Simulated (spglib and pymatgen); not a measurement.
An unreduced description of a crystal follows.

```yaml
crystal:
  lattice:
    - [-2.67735, 1.05816, -2.16765]
    - [-6.16865, -3.14530, 0.09263]
    - [-4.75411, 4.57068, 2.11213]
  atoms:
    - { symbol: Cl, position: [0.22370, 0.25873, 0.33575] }
    - { symbol: Cl, position: [0.36060, 0.16061, 0.79697] }
    - { symbol: Cl, position: [0.08680, 0.79751, 0.43387] }
    - { symbol: Cl, position: [0.22370, 0.69939, 0.89509] }
    - { symbol: Os, position: [0.22370, 0.97906, 0.61542] }
```

Problem. Determine the space group and list the independent atoms.

Solution. Orthorhombic, point group mmm, Pearson symbol oS10; the primitive cell holds 5 atoms. Sites, in one of the equivalent choices of origin:

Space group Cmmm (No. 65); a = 8.1004 Å, b = 8.6170 Å, c = 3.6037 Å, α = 90.00°, β = 90.00°, γ = 90.00°

```json
[
 {"atom": "Os", "site": "2a", "symmetry": "mmm", "x": "0.0000", "y": "0.0000", "z": "0.0000"},
 {"atom": "Cl", "site": "4g", "symmetry": "2mm", "x": "0.2797", "y": "0.0000", "z": "0.0000"},
 {"atom": "Cl", "site": "4j", "symmetry": "m2m", "x": "0.5000", "y": "0.3185", "z": "0.5000"}
]
```

The structure is the DFT-relaxed one (GGA, GGA+U or r2SCAN) of Materials Project entry mp-571035. By spglib and pymatgen, symprec 0.01 Å.
